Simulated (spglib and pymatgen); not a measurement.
Space group P-1 (No. 2); a = 8.462 Å, b = 8.463 Å, c = 9.129 Å, α = 65.63°, β = 68.89°, γ = 68.02°

```csv
atom,site,symmetry,x,y,z
Mn,2i,1,0.1721,0.3030,0.5776
Mn,1a,-1,0.0000,0.0000,0.0000
Mn,1h,-1,0.5000,0.5000,0.5000
Mn,2i,1,0.0362,0.6574,0.7994
H,2i,1,0.1904,0.0466,0.3984
H,2i,1,0.1265,0.9692,0.3020
Se,2i,1,0.3351,0.2186,0.8994
Se,2i,1,0.6701,0.1627,0.3111
Se,2i,1,0.2084,0.5749,0.2197
O,2i,1,0.1454,0.0774,0.3001
O,2i,1,0.2504,0.0465,0.9461
O,2i,1,0.3586,0.3058,0.6844
O,2i,1,0.8436,0.6128,0.0398
O,2i,1,0.3192,0.4939,0.3725
O,2i,1,0.0557,0.4449,0.3354
O,2i,1,0.0633,0.7772,0.2410
O,2i,1,0.7058,0.2999,0.3881
O,2i,1,0.8536,0.1821,0.1429
O,2i,1,0.2663,0.0472,0.5488
```

Task: Expand the sites to the full conventional cell.

Result: 36 atoms, in fractional coordinates:

| atom | x | y | z |
|---|---|---|---|
| Mn | 0.1721 | 0.3030 | 0.5776 |
| Mn | 0.8279 | 0.6970 | 0.4224 |
| Mn | 0.0000 | 0.0000 | 0.0000 |
| Mn | 0.5000 | 0.5000 | 0.5000 |
| Mn | 0.0362 | 0.6574 | 0.7994 |
| Mn | 0.9638 | 0.3426 | 0.2006 |
| H | 0.1904 | 0.0466 | 0.3984 |
| H | 0.8096 | 0.9534 | 0.6016 |
| H | 0.1265 | 0.9692 | 0.3020 |
| H | 0.8735 | 0.0308 | 0.6980 |
| Se | 0.3351 | 0.2186 | 0.8994 |
| Se | 0.6649 | 0.7814 | 0.1006 |
| Se | 0.3299 | 0.8373 | 0.6889 |
| Se | 0.6701 | 0.1627 | 0.3111 |
| Se | 0.2083 | 0.5749 | 0.2197 |
| Se | 0.7917 | 0.4251 | 0.7803 |
| O | 0.1454 | 0.0774 | 0.3001 |
| O | 0.8546 | 0.9226 | 0.6999 |
| O | 0.2504 | 0.0465 | 0.9461 |
| O | 0.7496 | 0.9535 | 0.0539 |
| O | 0.3586 | 0.3058 | 0.6844 |
| O | 0.6414 | 0.6942 | 0.3156 |
| O | 0.1564 | 0.3872 | 0.9602 |
| O | 0.8436 | 0.6128 | 0.0398 |
| O | 0.3192 | 0.4939 | 0.3725 |
| O | 0.6808 | 0.5061 | 0.6275 |
| O | 0.0557 | 0.4449 | 0.3354 |
| O | 0.9443 | 0.5551 | 0.6646 |
| O | 0.0633 | 0.7772 | 0.2410 |
| O | 0.9367 | 0.2228 | 0.7590 |
| O | 0.2942 | 0.7001 | 0.6119 |
| O | 0.7058 | 0.2999 | 0.3881 |
| O | 0.1464 | 0.8179 | 0.8571 |
| O | 0.8536 | 0.1821 | 0.1429 |
| O | 0.2663 | 0.0472 | 0.5488 |
| O | 0.7337 | 0.9528 | 0.4512 |

Structure: Materials Project mp-24178, relaxed with DFT. Analysis: spglib and pymatgen, 0.01 Å.
